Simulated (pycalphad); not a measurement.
## Phase fractions of Al-4.2Li (at.%)

Computed with pycalphad from the COST 507 light-alloy database (1999), at 1 atm. These are 1990s assessments: newer ones move some temperatures and phases. Amounts are mole fractions of atoms. Diffusion is slow at the low end, where real alloys seldom reach equilibrium.

```tsv
T (°C)	LIQUID	FCC_A1	ALLI
307	-	1.000	-
267	-	…	…
227	-	0.968	0.032
187	-	…	…
147	-	0.937	0.063
107	-	0.927	0.073
```

Task: What belongs in the gaps?

Result: 
- 267, FCC_A1: 0.989
- 267, ALLI: 0.011
- 187, FCC_A1: 0.951
- 187, ALLI: 0.049

Database names, with the compositions (at.%) that they take in these runs: ALLI: Al 52 Li 47. FCC_A1 is fcc.
